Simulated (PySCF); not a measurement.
Gas-phase reaction: SiF₄ + SiH₂ = 2 SiHF₂

Energies from PySCF, thermal terms from the rigid-rotor harmonic-oscillator model, ideal gas at 1 bar. † marks an energy on the PBE0/def2-TZVP geometry and frequencies. CCSD(T) freezes the core. Open shells (unrestricted): SiHF₂ (multiplicity 2); the rest are closed-shell singlets. SiHF₂: computed as isolated molecules; such fragments, hydroxides, amides, oligomers or adducts are transient or little studied in the gas. CCSD(T) isn't extrapolated to the basis-set limit.

CCSD(T)/def2-SVP† gives ΔH°(298 K) = 171 kJ.

Question: What do ωB97X-V/def2-TZVP†, r2SCAN/def2-TZVP†, PBE0/def2-QZVP† give?

Answer: ωB97X-V/def2-TZVP†: 151 kJ; r2SCAN/def2-TZVP†: 115 kJ; PBE0/def2-QZVP†: 126 kJ. For scale, ΔH°(298 K) is 171 kJ at this level, 172 kJ at ωB97M-V/def2-TZVP†, and runs from 103 to 172 kJ over the 20 levels computed.
